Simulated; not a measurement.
**What K3AuS (built on the sites of a database entry of K3AuO) distorts into**

Which phase does K3AuS (built on the sites of a database entry of K3AuO) fall into along its unstable mode, and how much energy does it gain?

Method: DFT PBEsol, scalar-relativistic, plane waves, PAW.

This is a report of a sequence of runs, with most program output left out.

The structure was built from a prototype and need not be the compound's stable phase.

### 1. Starting point

The structure is cubic, space group Pm-3m (No. 221). Conventional cell: a = 5.912 Å, b = 5.912 Å, c = 5.912 Å, α = 90.00°, β = 90.00°, γ = 90.00°. Nearest to K lie 2 S at 2.96 Å. Au has 12 K at 4.18 Å nearest. S has 6 K at 2.96 Å nearest. Farther neighbours and most contacts between anions are not listed.

As a file:

```cif
data_structure
_symmetry_space_group_name_H-M 'P 1'
_symmetry_Int_Tables_number 1
_cell_length_a 5.9119
_cell_length_b 5.9119
_cell_length_c 5.9119
_cell_angle_alpha 90.000
_cell_angle_beta 90.000
_cell_angle_gamma 90.000
_cell_volume 206.63
loop_
_atom_site_label
_atom_site_type_symbol
_atom_site_fract_x
_atom_site_fract_y
_atom_site_fract_z
_atom_site_occupancy
K1 K 0.50000 0.50000 0.00000 1
K2 K 0.00000 0.50000 0.50000 1
K3 K 0.50000 0.00000 0.50000 1
Au4 Au 0.00000 0.00000 0.00000 1
S5 S 0.50000 0.50000 0.50000 1
```

### 2. Phonons on a q mesh

The cell comes from relaxations at this level that are not shown. Stability and thermal properties need the whole zone. Linear response on a 2×2×2 q mesh gives force constants as far as a supercell of that size would, and the tensors from the zone-centre run are typed in so that the long-range dipole term is interpolated apart.

The input, input.yaml:

```yaml
crystal:
  lattice:
    - [5.9119141002, 0.0, 0.0]
    - [0.0, 5.9119141002, 0.0]
    - [0.0, 0.0, 5.9119141002]
  atoms:
    - { symbol: K, position: [0.5, 0.5, 0.0] }
    - { symbol: K, position: [0.0, 0.5, 0.5] }
    - { symbol: K, position: [0.5, 0.0, 0.5] }
    - { symbol: Au, position: [0.0, 0.0, 0.0] }
    - { symbol: S, position: [0.5, 0.5, 0.5] }
kpoints:
  mp_grid: { grid: [4, 4, 4] }
hamiltonian:
  xc: pbesol
scf:
  occupations: { method: fixed }
output:
  eigenvalues: true
phonons:
  method: dfpt
  qmesh: [2, 2, 2]
  temperatures: { t_max: 1000, t_step: 50 }
  qpath:
    path:
      - [[0.0, 0.0, 0.0], [0.0, 0.5, 0.0], [0.5, 0.5, 0.0], [0.0, 0.0, 0.0], [0.5, 0.5, 0.5], [0.0, 0.5, 0.0]]
      - [[0.5, 0.5, 0.5], [0.5, 0.5, 0.0]]
    npoints: 10
  non_analytic_term:
    high_frequency_dielectric_tensor: [[3.47, 0.0, 0.0], [0.0, 3.47, 0.0], [0.0, 0.0, 3.47]]
    born_effective_charges:
      - { species: K, tensor: [[1.1104, 0.0, 0.0], [0.0, 1.1104, 0.0], [0.0, 0.0, 1.1676]] }
      - { species: K, tensor: [[1.1676, 0.0, 0.0], [0.0, 1.1104, 0.0], [0.0, 0.0, 1.1104]] }
      - { species: K, tensor: [[1.1104, 0.0, 0.0], [0.0, 1.1676, 0.0], [0.0, 0.0, 1.1104]] }
      - { species: Au, tensor: [[-1.232, 0.0, 0.0], [0.0, -1.232, 0.0], [0.0, 0.0, -1.232]] }
      - { species: S, tensor: [[-2.1565, 0.0, 0.0], [0.0, -2.1565, 0.0], [0.0, 0.0, -2.1565]] }
    source: "zone-centre run at this cell"
```

Run with:

```bash
$ dft run input.yaml --threads 8 --pin off --max-ram 14336MiB --backend cpu --events-out ev --progress --plain --runs-dir out
```

The job ended after 1.8 min (8 threads of Arm Neoverse N1, shared host; peak memory 1.2 GiB; 13 min of CPU time).

Numbers from this step:

| Item | Value |
| --- | --- |
| gap on the k-mesh | 1.661 eV |
| volume per atom | 41.33 Å³ |
| sum-rule residual before enforcement | 9.56e-5 eV/Å² |
| lowest frequency on the path | -53.27 cm⁻¹ |
| point group | m-3m |
| highest frequency on the path or at a solved wavevector | 262.3 cm⁻¹ |
| highest optical mode at the zone centre (no LO-TO term) | 239.4 cm⁻¹ |
| lowest optical zone-centre mode | -33.87 cm⁻¹ |
| lowest mode on the q mesh (acoustic modes at Γ apart) | -53.27 cm⁻¹ |

Frequencies (cm⁻¹) solved at each irreducible wavevector; negative means imaginary. Frequencies by wavevector, by row:

| q in reciprocal lattice units | star | mode 1 | mode 2 | mode 3 | mode 4 | mode 13 | mode 14 | mode 15 |
| --- | --- | --- | --- | --- | --- | --- | --- | --- |
| 0 0 0 | 1 | -33.9 | -33.9 | -33.9 | -21.3 | 239.4 | 239.4 | 239.4 |
| 0 0 -0.5 | 3 | -28.6 | -28.6 | -21.7 | -21.7 | 212.9 | 239.6 | 239.6 |
| 0 -0.5 -0.5 | 3 | -52.8 | -35.6 | -35.6 | -11.9 | 199.9 | 200.5 | 239.7 |
| -0.5 -0.5 -0.5 | 1 | -53.3 | -53.3 | -53.3 | -29.8 | 201.9 | 201.9 | 206.9 |

Interpolated from a 2×2×2 q mesh, with the LO-TO term (at Γ the limit along the path; where Γ stands inside the path, tables give the limit on arrival). The phonon branches at the labelled points (cm⁻¹):

| point | branch 1 | branch 2 | branch 3 | branch 4 | branch 12 | branch 13 | branch 14 | branch 15 |
| --- | --- | --- | --- | --- | --- | --- | --- | --- |
| Γ | -34 | -34 | -21 | -21 | 100 | 239 | 239 | 262 |
| halfway | -32 | -32 | -19 | -19 | 132 | 240 | 240 | 248 |
| X | -29 | -29 | -22 | -22 | 187 | 213 | 240 | 240 |
| halfway | -46 | -28 | -26 | -23 | 184 | 206 | 233 | 240 |
| M | -53 | -36 | -36 | -12 | 200 | 200 | 200 | 240 |
| halfway | -42 | -29 | -28 | -17 | 134 | 225 | 240 | 246 |
| Γ | -34 | -34 | -21 | -21 | 100 | 239 | 239 | 262 |
| halfway | -41 | -38 | -38 | -21 | 135 | 226 | 226 | 246 |
| R | -53 | -53 | -53 | -30 | 202 | 202 | 202 | 207 |
| halfway | -47 | -43 | -36 | -26 | 183 | 203 | 226 | 237 |
| X | -29 | -29 | -22 | -22 | 187 | 213 | 240 | 240 |
| jump to R | -53 | -53 | -53 | -30 | 202 | 202 | 202 | 207 |
| halfway | -53 | -44 | -44 | -27 | 196 | 201 | 201 | 232 |
| M | -53 | -36 | -36 | -12 | 200 | 200 | 200 | 240 |

Symmetry leaves 4 wavevectors to solve. The lowest mode among them, the acoustic zeros apart, lies at q = (-0.5, -0.5, -0.5) and is imaginary, 53.3i cm⁻¹, so the energy falls along it.

### 3. The mode frozen in, largest atomic shift 0 Å

The mode followed lies at q = (0, -0.5, -0.5) with frequency 52.8i cm⁻¹, one of the unstable modes though not the softest. At small amplitude the distorted cell has space group no. 127 by a symmetry search on the positions. The undistorted cell that holds it gives the zero of energy on the same k mesh.

System of this step: K3AuS (built on the sites of a database entry of K3AuO). Symmetry: Pm-3m, No. 221, cubic system. Conventional cell: a = 5.912 Å, b = 5.912 Å, c = 5.912 Å, α = 90.00°, β = 90.00°, γ = 90.00°. K has 2 S at 2.96 Å nearest. Nearest to K lie 2 S at 2.96 Å. Au has 12 K at 4.18 Å nearest. Nearest to S lie 6 K at 2.96 Å. Farther neighbours and most contacts between anions are not listed.

The input, input.yaml:

```yaml
crystal:
  lattice:
    - [-5.9119141002, 0.0, 0.0]
    - [0.0, -5.9119141002, -5.9119141002]
    - [0.0, -5.9119141002, 5.9119141002]
  atoms:
    - { symbol: K, position: [0.5, 0.25, 0.25] }
    - { symbol: K, position: [0.5, 0.75, 0.75] }
    - { symbol: K, position: [0.0, 0.0, 0.5] }
    - { symbol: K, position: [0.0, 0.5, 0.0] }
    - { symbol: K, position: [0.5, 0.25, 0.75] }
    - { symbol: K, position: [0.5, 0.75, 0.25] }
    - { symbol: Au, position: [0.0, 0.5, 0.5] }
    - { symbol: Au, position: [0.0, 0.0, 0.0] }
    - { symbol: S, position: [0.5, 0.0, 0.5] }
    - { symbol: S, position: [0.5, 0.5, 0.0] }
kpoints:
  mp_grid: { grid: [4, 4, 4] }
hamiltonian:
  xc: pbesol
scf:
  occupations: { method: gaussian, width: 0.02 }
output:
  forces: true
  stress: true
  eigenvalues: true
```

The job ended after 6.4 s (8 threads; peak memory 1.5 GiB).

This step gave:

| Item | Value |
| --- | --- |
| pressure | 0.007372 GPa |
| gap on the k-mesh | 1.662 eV |
| energy from the undistorted cell | 0 meV/atom |

At this level the gap is 1.66 eV on the k-mesh of the self-consistent run, which can miss the band edges.

### 4. The mode frozen in, largest atomic shift 0.6 Å

The atoms are moved along the unstable eigenvector, the largest shift by 0.6 Å, with the cell fixed.

input.yaml, the sections that differ from step 3:

```yaml
crystal:
  lattice:
    - [-5.9119141002, 0.0, 0.0]
    - [0.0, -5.9119141002, -5.9119141002]
    - [0.0, -5.9119141002, 5.9119141002]
  atoms:
    - { symbol: K, position: [0.5, 0.1992550137, 0.1992550137] }
    - { symbol: K, position: [0.5, 0.8007449863, 0.8007449863] }
    - { symbol: K, position: [0.0, 0.0, 0.5] }
    - { symbol: K, position: [0.0, 0.5, 0.0] }
    - { symbol: K, position: [0.5, 0.3007449863, 0.6992550137] }
    - { symbol: K, position: [0.5, 0.6992550137, 0.3007449863] }
    - { symbol: Au, position: [0.0, 0.5, 0.5] }
    - { symbol: Au, position: [0.0, 0.0, 0.0] }
    - { symbol: S, position: [0.5, 0.0, 0.5] }
    - { symbol: S, position: [0.5, 0.5, 0.0] }
# kpoints, hamiltonian, scf, output: as in step 3
```

Run time: 6.4 s. Hardware: 8 threads; peak memory 1.5 GiB; 48 s of CPU time.

Numbers from this step:

| Quantity | Value |
| --- | --- |
| pressure | -0.3306 GPa |
| gap on the k-mesh | 1.586 eV |
| energy from the undistorted cell | -21.51 meV/atom |

The energy, extrapolated to zero smearing, is -21.51 meV/atom against the undistorted cell.

The run ends at a pressure of -0.33 GPa, with forces up to 0.12 eV/Å.

### 5. Energy along the mode, all amplitudes (two of the runs are shown above)

An imaginary frequency means negative curvature, so the energy should fall and then rise again as anharmonic terms take over.

This step gave:

* depth at the lowest point sampled: 21.51 meV/atom
* largest atomic shift at that point: 0.6 Å

Table of energy from the parent by largest atomic shift:

| largest atomic shift (Å) | energy from the parent (meV/atom) |
| --- | --- |
| 0.000 | 0 |
| 0.040 | -0.128 |
| 0.080 | -0.51 |
| 0.140 | -1.55 |
| 0.220 | -3.74 |
| 0.320 | -7.59 |
| 0.450 | -13.9 |
| 0.600 | -21.5 |

Displacement at unit largest shift by atom:

| atom | x (Å) | y (Å) | z (Å) | size |
| --- | --- | --- | --- | --- |
| K1 | 0.00 | 1.00 | 0.00 | 1.00 |
| K2 | 0.00 | -1.00 | 0.00 | 1.00 |
| K3 | 0.00 | 0.00 | 0.00 | 0.00 |
| K4 | 0.00 | 0.00 | 0.00 | 0.00 |
| K5 | 0.00 | 0.00 | -1.00 | 1.00 |
| K6 | 0.00 | 0.00 | 1.00 | 1.00 |
| Au7 | 0.00 | 0.00 | 0.00 | 0.00 |
| Au8 | 0.00 | 0.00 | 0.00 | 0.00 |
| S9 | 0.00 | 0.00 | 0.00 | 0.00 |
| S10 | 0.00 | 0.00 | 0.00 | 0.00 |

The lowest of the steps tried is the last one, at 0.6 Å, 21.5 meV/atom below the parent; the bottom of the well need not coincide with a step.

### 6. Relaxing from the distorted cell

Starting from the lowest point found, all atoms and the cell are let go, so that strain and other modes of the same symmetry can join in.

Changes to input.yaml since step 4:

```diff
@@ -21,3 +21,3 @@
 scf:
-  occupations: { method: gaussian, width: 0.02 }
+  occupations: { method: fixed }
 output:
@@ -26 +26,6 @@
   eigenvalues: true
+relax:
+  adjacent_minimum: "off"
+  f_tol: 0.002
+  max_steps: 120
+  cell: { stress_tol: 0.03 }
```

The job ended after 59 s (8 threads; peak memory 1.5 GiB; 7.6 min of CPU time).

The steps of the relaxation:

| step | energy less that of the first step (eV) | largest force component (eV/Å) | pressure (GPa) | volume (Å³) |
| --- | --- | --- | --- | --- |
| 1 | 0.0000 | 0.1210 | -0.33 | 413.25 |
| 2 | -0.0483 | 0.1202 | -0.27 | 408.47 |
| 3 | -0.1474 | 0.0666 | -0.13 | 395.83 |
| 4 | -0.1629 | 0.0721 | -0.02 | 383.90 |
| 5 | -0.1714 | 0.0114 | 0.01 | 386.37 |
| 6 | -0.1717 | 0.0010 | 0.00 | 386.15 |
| 7 | -0.1717 | 0.0003 | 0.00 | 386.05 |
| 8* | -0.1710 | 0.0003 | 0.00 | 386.05 |

Relaxation steps marked * repeat the geometry before them on a plane-wave basis chosen anew for their cell, so energy and pressure can jump there.

The run keeps the 16 symmetry operations that it works with, so distortions that break them were not tested.

| cell as run | before | after | change |
| --- | --- | --- | --- |
| a (Å) | 5.912 | 5.962 | +0.8 % |
| b (Å) | 8.361 | 8.047 | -3.8 % |
| c (Å) | 8.361 | 8.047 | -3.8 % |
| volume (Å³/atom) | 41.33 | 38.60 | -6.6 % |

The atoms that moved most (Å, as changes of fractional coordinates times the final cell):

| atom | dx | dy | dz | length |
| --- | --- | --- | --- | --- |
| K2 | 0.000 | -0.377 | 0.000 | 0.377 |
| K6 | 0.000 | 0.000 | 0.377 | 0.377 |
| K5 | 0.000 | 0.000 | -0.377 | 0.377 |
| K1 | 0.000 | 0.377 | 0.000 | 0.377 |

Final coordinates:

```cif
data_structure
_symmetry_space_group_name_H-M 'P 1'
_symmetry_Int_Tables_number 1
_cell_length_a 5.9621
_cell_length_b 8.0467
_cell_length_c 8.0467
_cell_angle_alpha 90.000
_cell_angle_beta 90.000
_cell_angle_gamma 90.000
_cell_volume 386.05
loop_
_atom_site_label
_atom_site_type_symbol
_atom_site_fract_x
_atom_site_fract_y
_atom_site_fract_z
_atom_site_occupancy
K1 K 0.50000 0.16611 0.16611 1
K2 K 0.50000 0.83389 0.83389 1
K3 K 0.00000 0.00000 0.50000 1
K4 K 0.00000 0.50000 0.00000 1
K5 K 0.50000 0.33389 0.66611 1
K6 K 0.50000 0.66611 0.33389 1
Au7 Au 0.00000 0.50000 0.50000 1
Au8 Au 0.00000 0.00000 0.00000 1
S9 S 0.50000 0.00000 0.50000 1
S10 S 0.50000 0.50000 0.00000 1
```

Numbers from this step:

```
pressure          : 1.03e-4 GPa
gap on the k-mesh : 1.604 eV
volume per atom   : 38.60 Å³
```

The distorted start has space group P4/mbm; the relaxation ends in P4/mbm.

### 7. The phases reached

The phases reached along the modes that were followed are set side by side.

Energies are those of the first relaxation, on the mesh of the frozen mode; space group, volume and gap are those of the last relaxation. Phases, by row:

| mode frozen in | space group | energy from parent (meV/atom) | volume (Å³/atom) | gap on mesh (eV) | lowest zone-centre optical mode (cm⁻¹) | largest shift (Å) |
| --- | --- | --- | --- | --- | --- | --- |
| parent | Pm-3m | 0 | 41.33 | 1.661 | – | – |
| q = (-0.5, -0.5, -0.5), 53i cm⁻¹ | I4/mcm | -39.06 | 38.61 | 1.604 | – | 0.954 |
| q = (-0.5, -0.5, -0.5), 53i cm⁻¹ | R-3c | -45.81 | 38.69 | 1.631 | – | 0.848 |
| q = (-0.5, -0.5, -0.5), 53i cm⁻¹ | Imma | -51.6 | 38.79 | 1.588 | – | 1.009 |
| q = (0, -0.5, -0.5), 53i cm⁻¹ | P4/mbm | -38.62 | 38.6 | 1.604 | – | 0.955 |

### 8. Summary of results

```yaml
unstable_mode_of_the_parent: q = (0, -0.5, -0.5), 53i cm⁻¹
depth_at_the_lowest_point_sampled: 21.5 meV/atom
largest_atomic_shift_at_that_point: 0.6 Å
space_group_reached_within_0p01_a: P4/mbm
energy_gained_over_the_parent_first_relaxation_on_the_mesh_of_the_frozen_mode: 38.6 meV/atom
volume_per_atom_phase_reached: 38.6 Å³
gap_on_the_k_mesh_phase_reached: 1.60 eV
```

**Reading.** Along this mode the structure falls into P4/mbm, 38.6 meV/atom below the parent. At the parent's cell the well is 21.51 meV/atom deep on the steps tried, with its lowest point at a shift of 0.6 Å. That is the last step tried, so the steps alone don't bracket the bottom of the well. Relaxing atoms and cell changes the gain by +17.10 meV/atom against the lowest step (energies at zero smearing). The modes of the phase reached were not computed on this path. Of the 4 patterns followed to their end from this parent, this one ends 13.0 meV/atom above the lowest, Imma. Another end point lies within 1 meV/atom; how such a difference moves with mesh and cutoff was not tested. Each path keeps the symmetry of its pattern, so a lower phase may lie along a pattern not tried. Spin-orbit coupling is left out, which can matter for the heavy elements here. The starting cell was built on a prototype and not taken from a measurement, so the phase need not exist.

[Logs are printed without paths, hosts, clocks, repeated set-up lines and the standing remarks that a program may print on its own settings, such as how far it seeks lower states.]

[Hosts, paths, dates, database ids (printed as entryN), source tags and the programs' standing remarks are cut or masked in the printed files.]
